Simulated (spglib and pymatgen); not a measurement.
```yaml
crystal:
  lattice:
    - [1.53084, 0.88383, 5.93548]
    - [-1.53084, 0.88383, 5.93548]
    - [0.00000, -1.76766, 5.93548]
  atoms:
    - { symbol: K, position: [0.00000, 0.00000, 0.00000] }
    - { symbol: Cr, position: [0.50000, 0.50000, 0.50000] }
    - { symbol: O, position: [0.77662, 0.77662, 0.77662] }
    - { symbol: O, position: [0.22338, 0.22338, 0.22338] }
```

**Question.** Give the reciprocal lattice vectors (with 2π) and the volume of the Brillouin zone.

**Answer.** rows in 1/Å:
```
 2.0522   1.1848   0.3529
-2.0522   1.1848   0.3529
 0.0000  -2.3697   0.3529
```

Zone volume 5.148 Å⁻³.

**Question.** Reduce the Γ-centred 12×12×12 Monkhorst–Pack mesh by symmetry and time reversal: how many points are left?

**Answer.** 189 of 1728.

**Question.** Give a standard band path and its points in this reciprocal basis.

**Answer.** One answer among several that fit: the path of Hinuma et al. (seekpath, lattice type hR1): Γ–T, T–H_2, H_0–L, L–Γ, Γ–S_0, S_2–F, F–Γ.

| point | k1 | k2 | k3 |
|---|---|---|---|
| Γ | 0.0000 | 0.0000 | 0.0000 |
| T | 0.5000 | 0.5000 | 0.5000 |
| H_2 | 0.8186 | 0.1814 | 0.5000 |
| H_0 | 0.5000 | -0.1814 | 0.1814 |
| L | 0.5000 | 0.0000 | 0.0000 |
| S_0 | 0.3407 | -0.3407 | 0.0000 |
| S_2 | 0.6593 | 0.0000 | 0.3407 |
| F | 0.5000 | 0.0000 | 0.5000 |

The structure is the DFT-relaxed one (GGA, GGA+U or r2SCAN) of Materials Project entry mp-546552. Worked out with spglib and pymatgen to 0.01 Å.
